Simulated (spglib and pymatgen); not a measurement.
Space group P-1 (No. 2); a = 5.466 Å, b = 7.050 Å, c = 7.100 Å, α = 109.76°, β = 107.66°, γ = 96.84°

```json
[
 {"atom": "Mn", "site": "2i", "symmetry": "1", "x": "0.3271", "y": "0.3675", "z": "0.2276"},
 {"atom": "V", "site": "2i", "symmetry": "1", "x": "0.3418", "y": "0.8191", "z": "0.1141"},
 {"atom": "Bi", "site": "2i", "symmetry": "1", "x": "0.1030", "y": "0.7560", "z": "0.5353"},
 {"atom": "O", "site": "2i", "symmetry": "1", "x": "0.2254", "y": "0.6599", "z": "0.2304"},
 {"atom": "O", "site": "2i", "symmetry": "1", "x": "0.4343", "y": "0.0850", "z": "0.2892"},
 {"atom": "O", "site": "2i", "symmetry": "1", "x": "0.6175", "y": "0.7556", "z": "0.0715"},
 {"atom": "O", "site": "2i", "symmetry": "1", "x": "0.2643", "y": "0.4972", "z": "0.5502"},
 {"atom": "O", "site": "2i", "symmetry": "1", "x": "0.9096", "y": "0.2170", "z": "0.1296"}
]
```

Problem. Expand the sites to the full conventional cell.

Solution. 16 atoms, in fractional coordinates:

```
atom       x       y       z
----  ------  ------  ------
Mn    0.3271  0.3675  0.2276
Mn    0.6729  0.6325  0.7724
V     0.3418  0.8191  0.1141
V     0.6582  0.1809  0.8859
Bi    0.1030  0.7560  0.5353
Bi    0.8970  0.2440  0.4647
O     0.2254  0.6599  0.2304
O     0.7746  0.3401  0.7696
O     0.4343  0.0850  0.2892
O     0.5657  0.9150  0.7108
O     0.3825  0.2444  0.9285
O     0.6175  0.7556  0.0715
O     0.2643  0.4972  0.5502
O     0.7357  0.5028  0.4498
O     0.0904  0.7830  0.8704
O     0.9096  0.2170  0.1296
```

Coordinates from mp-558892 of the Materials Project (computed, not measured). (spglib and pymatgen; tolerance 0.01 Å.)
